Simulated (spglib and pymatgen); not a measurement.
Simulated powder pattern, Co Kα, λ = 1.79026 Å (kinematic, ideal powder, no thermal factors, no anomalous dispersion; the 14 strongest lines at most, above 1 %, up to 2θ = 90°):

| 2θ (°) | I/Imax (%) |
|---|---|
| 15.83 | 9.8 |
| 24.11 | 7.9 |
| 36.59 | 11 |
| 36.97 | 16 |
| 37.68 | 100 |
| 41.09 | 66 |
| 41.44 | 20 |
| 50.23 | 18 |
| 59.52 | 9.5 |
| 60.27 | 8.5 |
| 66.12 | 8.2 |
| 66.86 | 7.3 |
| 78.45 | 19 |
| 81.57 | 17 |

Question: Which structure gives this pattern?
A) Ho5BiAu2, I4/mcm (No. 140), a = b = 8.0654 Å, c = 12.9983 Å, α = β = γ = 90.00°
B) HoSnAu, P6₃mc (No. 186), a = b = 4.5994 Å, c = 7.3906 Å, α = β = 90.00°, γ = 120.00°
C) HoBiRh, P-62m (No. 189), a = b = 7.5967 Å, c = 3.9621 Å, α = β = 90.00°, γ = 120.00°
D) HoCu4Au, F-43m (No. 216), a = b = c = 7.0324 Å, α = β = γ = 90.00°

Answer: A, Ho5BiAu2, I4/mcm (No. 140), a = b = 8.0654 Å, c = 12.9983 Å, α = β = γ = 90.00°

Other candidates: HoBiRh, DFT-relaxed, Materials Project mp-1205953; HoSnAu, DFT-relaxed, Materials Project mp-568814; HoCu4Au, DFT-relaxed, Materials Project mp-1024994.

Coordinates from mp-1188851 of the Materials Project (computed, not measured). (spglib and pymatgen; tolerance 0.01 Å.)
